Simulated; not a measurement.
Molecule: SiF$_{3}$, net charge 1, singlet state. 
Geometry from a B3LYP-D3(BJ)/def2-TZVP optimisation:
```
Si
F 1 1.5226
F 1 1.5226 2 120.00
F 1 1.5226 2 120.00 3 180.00
```
Charge +1, spin multiplicity 1.

Computed values are from the program. Valence correlation only, unless marked. Spin-orbit coupling is left out. Non-relativistic. CBS(X,Y): correlation extrapolated as X^-3; Hartree-Fock from the larger set.

| Property | Result |
|---|---|
| total energy | -588.2537 Eh at CCSD(T)/CBS(cc-pV(T+d)Z,cc-pV(Q+d)Z) |
| zero-point energy | 25.0 kJ/mol at B3LYP-D3(BJ)/def2-TZVP, harmonic |
| highest harmonic wavenumber | 1187 cm⁻¹ at B3LYP-D3(BJ)/def2-TZVP |
| entropy, 298 K, 1 atm | 64.6 cal/(mol K), RRHO at B3LYP-D3(BJ)/def2-TZVP |
| T1 diagnostic | 0.013 at CCSD/cc-pV(Q+d)Z |
